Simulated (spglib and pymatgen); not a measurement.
## SnPS$_{3}$ structure problem

Space group R-3, hexagonal axes (No. 148); a = 6.7487 Å, b = 6.7487 Å, c = 20.4663 Å, α = 90.00°, β = 90.00°, γ = 120.00°

```json
[
 {"atom": "Sn", "site": "6c", "symmetry": "3.", "x": "0.0000", "y": "0.0000", "z": "0.1678"},
 {"atom": "P", "site": "6c", "symmetry": "3.", "x": "0.0000", "y": "0.0000", "z": "0.4449"},
 {"atom": "S", "site": "18f", "symmetry": "1", "x": "0.0485", "y": "0.3724", "z": "0.0820"}
]
```

### Question
Which lines does a powder of this crystal give with neutron radiation (λ = 1.5401 Å)?

### Answer
Simulated powder pattern, neutron, λ = 1.5401 Å (kinematic, ideal powder, no thermal factors, coherent scattering alone; the 30 strongest lines at most, above 1 %, up to 2θ = 90°):

```
2θ (°)  I/Imax (%)                       hkl
------  ----------  ------------------------
12.96           48                    (0003)
15.75           11                (1 0 -1 1)
26.38           27                (1 1 -2 0)
26.56           14                (0 1 -1 5)
29.50          100    (1 1 -2 3)+(2 -1 -1 3)
34.25           18                (1 0 -1 7)
37.45           30    (2 -1 -1 6)+(1 1 -2 6)
38.36           20                (0 1 -1 8)
46.56           56                (3 0 -3 0)
48.20           15    (2 -1 -1 9)+(1 1 -2 9)
48.54           24     (0 3 -3 3)+(3 0 -3 3)
51.81           11    (2 1 -3 7)+(3 -1 -2 7)
54.69           12               (0 2 -2 10)
54.85           18    (1 2 -3 8)+(3 -2 -1 8)
56.09           27    (4 -2 -2 3)+(2 2 -4 3)
58.77           10               (2 0 -2 11)
61.22           11    (2 2 -4 6)+(4 -2 -2 6)
61.72           16  (2 1 -3 10)+(3 -1 -2 10)
65.52           16  (1 2 -3 11)+(3 -2 -1 11)
65.80           16    (4 -3 -1 7)+(1 3 -4 7)
68.44           19    (4 -1 -3 8)+(3 1 -4 8)
72.20           12                (4 0 -4 7)
73.75           18   (0 3 -3 12)+(3 0 -3 12)
74.28           15     (4 1 -5 0)+(1 4 -5 0)
74.73           10                (0 4 -4 8)
75.00           22  (1 1 -2 15)+(2 -1 -1 15)
75.79           32     (4 1 -5 3)+(1 4 -5 3)
86.41           16                (3 3 -6 0)
86.72           17  (5 -2 -3 10)+(3 2 -5 10)
87.87           11    (6 -3 -3 3)+(3 3 -6 3)
```

Coordinates from mp-1079752 of the Materials Project (computed, not measured). (spglib and pymatgen; tolerance 0.01 Å.)
